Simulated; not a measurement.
Consider Co3Mo, space group P6_3/mmc.

Symmetry: P6_3/mmc, No. 194, hexagonal system. Conventional cell: a = 5.125 Å, b = 5.125 Å, c = 4.112 Å, α = 90.00°, β = 90.00°, γ = 120.00°. Co has 8 Co at 2.50 to 2.62 Å and 4 Mo at 2.55 to 2.56 Å nearest. Mo has 12 Co at 2.55 to 2.56 Å nearest. Farther neighbours are not listed.

```
Co Mo
1.0
     5.12450    0.00000    0.00000
    -2.56225    4.43795    0.00000
     0.00000    0.00000    4.11250
Co Mo
6 2
Direct
  0.83730 0.67460 0.25000
  0.16270 0.83730 0.75000
  0.32540 0.16270 0.25000
  0.16270 0.32540 0.75000
  0.83730 0.16270 0.25000
  0.67460 0.83730 0.75000
  0.33333 0.66667 0.25000
  0.66667 0.33333 0.75000
```

Method: PBEsol; plane-wave spin-polarised DFT, collinear, default PAW files, exchange couplings from one run's states. Settings: cutoff 420 eV, 10×10×12 k-mesh, Fermi-Dirac occupations, smearing width 0.1 eV, search for lower states off, 12×12×14 mesh for the sums, bands up to c130, PAW set soft 2, starting moments 0.2 0.2 0.2 0.2 0.2 0.2 0 0 μB. The run is spin-polarised. Functional: PBEsol. Couplings at rigid moments, which can miss size and sign. The cell is a database entry; whether it is the phase that this substance takes at low temperature was not checked, so the results belong to this structure alone. The program's own search for lower states was off in the run that this rests on.

In doubt: couplings from runs with rigid moments are approximate, which bears on exchange couplings and what follows from them.

**Question.** Give the J_ij at this level of theory.

The strongest coupling is positive, which favours parallel moments, and the two atoms that it joins are parallel in this run. The largest J_ij, 0.512 meV, joins Co and Co at 2.51 Å; values above a tenth of it reach out to 5.12 Å.

J_ij by shell of neighbours. Convention: E = -sum over ordered pairs i != j of J_ij e_i.e_j, unit vectors, each pair twice; J > 0 favours parallel moments.

| from | to | distance (Å) | count | J_ij (meV) |
| --- | --- | --- | --- | --- |
| Co1 | Co | 2.50 | 2 | 0.116 |
| Co1 | Co | 2.51 | 4 | 0.512 |
| Co1 | Co | 2.62 | 2 | 0.277 |
| Co1 | Co | 3.55 | 2 | 0.0843 |
| Co1 | Co | 3.63 | 4 | -0.0365 |
| Co1 | Co | 4.11 | 2 | 0.152 |
| Co1 | Co | 4.44 | 8 | -0.024 |
| Co1 | Co | 4.44 | 4 | 0.0255 |
| Co1 | Co | 4.81 | 4 | 0.0766 |
| Co1 | Co | 4.88 | 4 | -0.0209 |
| Co1 | Co | 5.12 | 4 | -0.0546 |
| Co1 | Co | 5.12 | 2 | 0.0404 |
| Co1 | Co | 5.71 | 8 | 0.0148 |
| Co1 | Co | 6.05 | 8 | 0.00343 |
| Co1 | Co | 6.23 | 4 | 0.0134 |

Wall times in the study that this comes from, which may hold more runs than are used here (PBEsol, spin-polarised, Co3Mo, 8 atoms, k-mesh 10×10×12, cutoff 420 eV), all on 4 threads of Arm Neoverse V1, shared host:

| run | runs | wall time |
| --- | --- | --- |
| SCF | 1 | 58 s |
| SCF, exchange couplings and bands, from a saved state | 1 | 10 min |
| SCF, exchange couplings and bands | 2 | 12 to 13 min each |
| SCF and magnetic anisotropy, from a saved state | 1 | 5.4 min |

Each time is that of one step. Some steps read the files of earlier runs, which need not all be listed here.

[Logs and program files are shortened in this print: banners, set-up blocks, solver, clock and traceback lines can be left out without a mark of their own.]

[Logs are printed without paths, hosts, clocks, repeated set-up lines and the standing remarks that a program may print on its own settings, such as how far it seeks lower states.]

[Hosts, paths, dates, database ids (printed as entryN), source tags and the programs' standing remarks are cut or masked in the printed files.]

[Where a cell is said to come from a database of computed structures, the database is the Materials Project.]
